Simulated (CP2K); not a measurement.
Two runs for the B K edge of 4-borylpyridine. Run A: CP2K XAS_TDP, all-electron GAPW, PBEh(45%), aug-cc-pVDZ, TDA, no relativity. Run B differs in one setting.

First lines with a strength over 0.0015. A:

| atom | energy (eV) | states | strength, one atom |
| --- | --- | --- | --- |
| B1 (bonded to C and 2 H) | 183.50 | 1 | 0.0707 |
|  | 188.69 | 1 | 0.0050 |
|  | 189.40 | 1 | 0.0057 |
|  | 189.88 | 1 | 0.0129 |
|  | 190.44 | 1 | 0.0087 |

B:

| atom | energy (eV) | states | strength, one atom |
| --- | --- | --- | --- |
| B1 (bonded to C and 2 H) | 183.44 | 1 | 0.0740 |
|  | 188.77 | 1 | 0.0071 |
|  | 190.39 | 1 | 0.0171 |
|  | 190.90 | 1 | 0.0403 |
|  | 192.23 | 1 | 0.0038 |

Question: Which was it: GW2X switched on, scalar relativity switched on, the functional, the basis?

The basis (basis from aug-cc-pVDZ to 6-311G**; the lines alone don't name the new value). A basis moves diffuse and continuum lines far more than the leading valence line. Against PBEh(45%) in aug-cc-pVDZ, the leading line moves by -0.06 eV, to 183.44 eV; the strength of B1's goes from 0.0707 to 0.0740. The next line of B1 over the strength cut lies 5.33 eV higher, against 5.19.

Wall times in the study that this comes from, which may hold more runs than are used here (CP2K, PBEh(45%), all-electron, C5H6BN, 13 atoms), all on 2 threads of Arm Neoverse N1, shared host:

| run | basis | wall time |
| --- | --- | --- |
| core-level spectrum | aug-cc-pVDZ | 2.7 min |
| core-level spectrum (altered settings) | 6-311G** | 87 s |

[Hosts, paths, dates, database ids (printed as entryN), source tags and the programs' standing remarks are cut or masked in the printed files.]
